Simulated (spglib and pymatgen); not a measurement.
**Al₂NiCl₈: a form to analyse**

The cell below is in an arbitrary setting: basis, origin, orientation and order of atoms are not standard.

```
CELL_PARAMETERS angstrom
     -9.07467    -3.03145    -1.40129
     -4.00704    -1.73949    16.46462
      4.45543     5.06701     9.30396
ATOMIC_POSITIONS crystal
  Al 0.09173 0.36394 0.12161
  Al 0.11625 0.01892 0.08327
  Al 0.11625 0.85168 0.64613
  Al 0.09173 0.53118 0.55875
  Cl 0.64069 0.82358 0.12413
  Cl 0.56729 0.86028 0.55073
  Cl 0.66151 0.00600 0.21490
  Cl 0.15551 0.83329 0.87232
  Cl 0.05247 0.54957 0.33256
  Cl 0.66151 0.31934 0.60502
  Cl 0.16355 0.84191 0.35105
  Cl 0.16355 0.98139 0.47295
  Cl 0.04443 0.54095 0.85383
  Cl 0.15551 0.99805 0.93560
  Cl 0.54647 0.37686 0.98998
  Cl 0.64069 0.52258 0.65415
  Cl 0.56729 0.55928 0.08075
  Cl 0.05247 0.38481 0.26928
  Cl 0.54647 0.06352 0.59986
  Cl 0.04443 0.40147 0.73193
  Ni 0.59643 0.69521 0.84488
  Ni 0.61155 0.68765 0.36000
```

Question: Reduce this cell to its standard setting and name the space group.

Answer: Monoclinic, point group 2/m, Pearson symbol mS44; the primitive cell holds 22 atoms. Sites, in one of the equivalent choices of origin:

Space group C2/c (No. 15); a = 17.0343 Å, b = 7.8464 Å, c = 11.4930 Å, α = γ = 90.00°, β = 130.26°

```
atom  site  symmetry       x       y       z
----  ----  --------  ------  ------  ------
Al      8f         1  0.0836  0.2439  0.5314
Ni      4e         2  0.0000  0.0038  0.2500
Cl      8f         1  0.1567  0.5288  0.0549
Cl      8f         1  0.4176  0.2758  0.2816
Cl      8f         1  0.0697  0.2202  0.1890
Cl      8f         1  0.1505  0.0183  0.5150
```

Coordinates from mp-605912 of the Materials Project (computed, not measured). Worked out with spglib and pymatgen to 0.01 Å.
